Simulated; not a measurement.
# Sensitivity of the G0W0 gap of KSrCeNbO6 (F-43m)

Aim: change settings of a G0W0 run on KSrCeNbO6 (F-43m) and see what moves.

Method: G0W0 on PBE, plane waves, PAW; PAW set soft_1.

This is a report of a sequence of runs, with most program output left out.

In doubt: one-shot GW on d or f shells is unsure, so the values of those runs are not to be relied on.

## 1. The starting structure

The structure is cubic, space group F-43m (No. 216). The conventional cell has a = 8.506 Å, b = 8.506 Å, c = 8.506 Å, α = 90.00°, β = 90.00°, γ = 90.00°. Nearest to K lie 12 O at 3.01 Å. Nearest to Sr lie 12 O at 3.01 Å. Nearest to Ce lie 6 O at 2.24 Å. Nearest to Nb lie 6 O at 2.02 Å. Nearest to O lie 1 Nb at 2.02 Å and 1 Ce at 2.24 Å and 2 K at 3.01 Å and 2 Sr at 3.01 Å. Farther neighbours and most contacts between anions are not listed.

The cell and positions are those that the Materials Project relaxed with its own functionals (PBE, PBE+U or r2SCAN), kept fixed. Spin-orbit coupling is left out unless a step names it.

## 2. The base run: 2×2×2 mesh, 392 empty bands, screening to 108 eV, PAW set soft_1 files

Now the one-shot GW correction: screening in the RPA, then the self-energy of the levels asked for. This step takes PAW set soft_1 files.

input.yaml reads:

```yaml
crystal:
  lattice:
    - [0.0, 4.25313035, 4.25313035]
    - [4.25313035, 0.0, 4.25313035]
    - [4.25313035, 4.25313035, 0.0]
  atoms:
    - { symbol: K, position: [0.75, 0.75, 0.75] }
    - { symbol: Sr, position: [0.25, 0.25, 0.25] }
    - { symbol: Ce, position: [0.0, 0.0, 0.0] }
    - { symbol: Nb, position: [0.5, 0.5, 0.5] }
    - { symbol: O, position: [0.73719106, 0.26280894, 0.26280894] }
    - { symbol: O, position: [0.26280894, 0.73719106, 0.73719106] }
    - { symbol: O, position: [0.73719106, 0.73719106, 0.26280894] }
    - { symbol: O, position: [0.26280894, 0.26280894, 0.73719106] }
    - { symbol: O, position: [0.26280894, 0.73719106, 0.26280894] }
    - { symbol: O, position: [0.73719106, 0.26280894, 0.73719106] }
kpoints:
  mp_grid: { grid: [2, 2, 2] }
hamiltonian:
  xc: pbe
  pseudopotentials: { kind: paw, paw: { folder: soft_1 } }
scf:
  occupations: { method: fixed }
gw:
  n_empty_bands: 392
  ecut_chi: 108
  qp_bands: [v3, c3]
  qp_kpoints: band_edges
  screening: { model: contour_deformation }
```

On the command line:

```bash
$ dft run input.yaml --threads 2 --pin off --max-ram 92160MiB --backend cuda --events-out ev --progress --plain --runs-dir out --devices 1 --max-vram 13GiB
```

The job ended after 6 s (1 × NVIDIA H100 80GB HBM3 (shared by 6 runs) with 2 threads of AMD EPYC 7R13 (Zen 3), shared host; peak memory 1.3 GiB).

Numbers from this step:

| Item | Value |
| --- | --- |
| bands summed | 432 |
| RPA ε∞ on this mesh (eigenvalues) | 5.559, 5.559, 5.559 |
| plane waves in the screening matrix | 387 |
| q-points in the mesh | 8 |
| G0W0 gap on the mesh | 4.366 eV |
| k of the valence top | 0, 0, 0 |
| k of the conduction bottom | 0, 0, 0 |
| starting gap on the mesh | 2.093 eV |
| Z at the valence top | 0.7037 |
| Z at the conduction bottom | 0.5678 |
| least direct G0W0 gap on the computed points | 4.366 eV |

The gap on the mesh goes from 2.09 eV to 4.37 eV, a correction of +2.27 eV. The program marks an edge row as in doubt. Between the two edge states, bare exchange in place of the xc potential would open the gap by 19.97 eV, and correlation takes back 17.69 eV.

## 3. Variant: norm-conserving files, smooth pair densities

This step: G0W0 on PBE, plane waves, norm-conserving pseudopotentials.

input.yaml, as its differences from that of step 2:

```diff
@@ -20,3 +20,3 @@
   xc: pbe
-  pseudopotentials: { kind: paw, paw: { folder: soft_1 } }
+  pseudopotentials: { kind: nc }
 scf:
@@ -24,4 +24,4 @@
 gw:
-  n_empty_bands: 392
-  ecut_chi: 108
+  n_empty_bands: 250
+  ecut_chi: 80
   qp_bands: [v3, c3]
@@ -29 +29,2 @@
   screening: { model: contour_deformation }
+  pair_densities: pseudo
```

On the command line:

```bash
$ dft run input.yaml --threads 2 --pin off --max-ram 92160MiB --backend cpu --events-out ev --progress --plain --runs-dir out
```

Wall time 0.06 s (2 threads); peak memory 0.073 GiB.

Against the base:

```tsv
setting	base	variant
files	PAW set soft_1	norm-conserving
empty bands	392	250
screening cutoff (eV)	108	80
pair densities	-	pseudo
```

The run ended with an error.

The program's message: “Error: no pseudopotential record for Ce at <dir> Nothing was run.”

## 4. Variant: starting point

This step: G0W0 on LDA, plane waves, PAW; PAW set soft_1.

input.yaml, as its differences from that of step 3:

```diff
@@ -19,4 +19,4 @@
 hamiltonian:
-  xc: pbe
-  pseudopotentials: { kind: nc }
+  xc: lda
+  pseudopotentials: { kind: paw, paw: { folder: soft_1 }, xc_functional: pbe }
 scf:
@@ -24,4 +24,4 @@
 gw:
-  n_empty_bands: 250
-  ecut_chi: 80
+  n_empty_bands: 349
+  ecut_chi: 100
   qp_bands: [v3, c3]
@@ -29,2 +29 @@
   screening: { model: contour_deformation }
-  pair_densities: pseudo
```

On the command line:

```bash
$ dft run input.yaml --threads 2 --pin off --max-ram 92160MiB --backend cuda --events-out ev --progress --plain --runs-dir out --devices 1 --max-vram 13GiB
```

Elapsed: 9.9 s, on 1 × NVIDIA H100 80GB HBM3 (shared by 6 runs) with 2 threads; peak memory 1.2 GiB; 11 s of CPU time.

The G0W0 gap on the mesh is 4.493 eV.

Against the base:

```tsv
setting	base	variant
start	PBE	LDA
empty bands	392	349
screening cutoff (eV)	108	100
```

```tsv
quantity	variant	base
starting gap on the mesh	2.066	2.093
G0W0 gap on the mesh	4.493	4.366
least direct G0W0 gap on the computed points	4.493	4.366
Z at the valence top	0.704	0.704
Z at the conduction bottom	0.569	0.568
```

## 5. Outcome

| Property | Result |
| --- | --- |
| base | 4.37 eV, 6 s |
| norm-conserving files, smooth pair densities | refused, 0.06 s |
| starting point | 4.49 eV, 9.9 s |

In words: Norm-conserving files, smooth pair densities: the run ended as refused. Starting point: the gap moves by +0.13 eV. The variant differs from the base in start, empty bands and screening cutoff together, so the change can't be laid to one of them. All runs here use a coarse mesh and modest cutoffs; they test settings and are not final values. The 2×2×2 mesh is coarse for this cell (its supercell is 12 Å along the shortest edge). The RPA ε∞ on it, from the PBE start, is 5.56; such meshes misread the long-range screening, most where the gap is narrow. Empty 4f levels lie among the conduction bands. Their place in the start is unsure; it enters the screening, and the edge itself where they lie low. The runs have no spin polarisation. For a closed low-spin shell that is the natural state; where a d or f shell is open it is a constraint, and the gap is then not the crystal's own. The compound holds f electrons or empty f levels, where one-shot G0W0 is unsure. The many-body steps are scalar-relativistic: spin-orbit coupling is not in them. The program marks a band-edge row as in doubt, so the gap is less sure than its digits.

[Paths, hosts, dates, memory and timing lines, banners, echoed tables and standing remarks are left out of the program output.]

[Logs are printed without paths, hosts, clocks, repeated set-up lines and the standing remarks that a program may print on its own settings, such as how far it seeks lower states.]

[Runs of the session that timed out or met a known fault of the program may be left out.]

[Cells called generated may have been cut or substituted from an entry of the Crystallography Open Database or the Materials Project.]

[Hosts, paths, dates, database ids (printed as entryN), source tags and the programs' standing remarks are cut or masked in the printed files.]
